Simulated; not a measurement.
# Convergence series on GaN (Pm-3m, 2 atoms in the cell)

```
GaN
1.0
    2.52378     0.00000     0.00000
    0.00000     2.52378     0.00000
    0.00000     0.00000     2.52378
Ga N
1 1
Direct
  0.00000   0.00000   0.00000
  0.50000   0.50000   0.50000
```

Method of the run: PBE (plane waves, PAW).

The starting cell was generated: these elements placed on a structure prototype, without a prior relaxation; it need not be a known phase or ordering of this composition. In the base run, with a pressure of about 66 GPa the cell is away from its equilibrium volume at this level. The program's pressure includes its estimate of the finite-basis (Pulay) stress. The run gives no clean gap (levels at the Fermi energy touch, overlap or are partly filled at this smearing), which alone does not show that the compound is a metal.

Held fixed: basis.ecutwfc = 420 eV; kpoints.mp_grid.shift = 0.5 0.5 0.5; hamiltonian.xc = pbe; hamiltonian.pseudopotentials = {kind: paw} (the program's default PAW files); scf.occupations.method = methfessel_paxton; scf.occupations.width = 0.2 eV.

ΔF is the free energy per atom less that of the last row (32 32 32).

The series runs over kpoints.mp_grid.grid = 1 1 1; 2 2 2; 3 3 3; 4 4 4; 5 5 5; 6 6 6; 7 7 7; 9 9 9; 10 10 10; 12 12 12; 14 14 14; 17 17 17; 20 20 20; 25 25 25; 32 32 32.

Q: From which setting on does the pressure stay within 0.5 GPa of the last one?

A: From kpoints.mp_grid.grid = 9 9 9 on; the one before it is off by 0.77 GPa. The value it settles on is 65.3 GPa at this level of theory and with the other settings as held.

Q: From which setting on does the energy stay within 5 meV/atom of the last one?

A: From kpoints.mp_grid.grid = 12 12 12 on; the one before it is off by 9.6 meV/atom.

```json
[
 {"kpoints.mp_grid.grid": "1 1 1", "ΔF (meV/atom)": "6784.9", "pressure (GPa)": "141.57", "k-points": "1", "iterations": "7"},
 {"kpoints.mp_grid.grid": "2 2 2", "ΔF (meV/atom)": "-1455.5", "pressure (GPa)": "41.74", "k-points": "1", "iterations": "6"},
 {"kpoints.mp_grid.grid": "3 3 3", "ΔF (meV/atom)": "-126.7", "pressure (GPa)": "72.22", "k-points": "4", "iterations": "8"},
 {"kpoints.mp_grid.grid": "4 4 4", "ΔF (meV/atom)": "39.7", "pressure (GPa)": "61.73", "k-points": "4", "iterations": "6"},
 {"kpoints.mp_grid.grid": "5 5 5", "ΔF (meV/atom)": "-13.4", "pressure (GPa)": "64.91", "k-points": "10", "iterations": "5"},
 {"kpoints.mp_grid.grid": "6 6 6", "ΔF (meV/atom)": "20.3", "pressure (GPa)": "66.10", "k-points": "10", "iterations": "5"},
 {"kpoints.mp_grid.grid": "7 7 7", "ΔF (meV/atom)": "20.1", "pressure (GPa)": "66.09", "k-points": "20", "iterations": "5"},
 {"kpoints.mp_grid.grid": "9 9 9", "ΔF (meV/atom)": "7.3", "pressure (GPa)": "65.55", "k-points": "35", "iterations": "5"},
 {"kpoints.mp_grid.grid": "10 10 10", "ΔF (meV/atom)": "9.6", "pressure (GPa)": "65.52", "k-points": "35", "iterations": "5"},
 {"kpoints.mp_grid.grid": "12 12 12", "ΔF (meV/atom)": "-0.95", "pressure (GPa)": "65.50", "k-points": "56", "iterations": "6"},
 {"kpoints.mp_grid.grid": "14 14 14", "ΔF (meV/atom)": "-0.66", "pressure (GPa)": "65.32", "k-points": "84", "iterations": "6"},
 {"kpoints.mp_grid.grid": "17 17 17", "ΔF (meV/atom)": "-0.80", "pressure (GPa)": "65.16", "k-points": "165", "iterations": "5"},
 {"kpoints.mp_grid.grid": "20 20 20", "ΔF (meV/atom)": "-0.53", "pressure (GPa)": "65.30", "k-points": "220", "iterations": "5"},
 {"kpoints.mp_grid.grid": "25 25 25", "ΔF (meV/atom)": "0.22", "pressure (GPa)": "65.28", "k-points": "455", "iterations": "5"},
 {"kpoints.mp_grid.grid": "32 32 32", "ΔF (meV/atom)": "0.00", "pressure (GPa)": "65.32", "k-points": "816", "iterations": "6"}
]
```

Keys are those of the program.
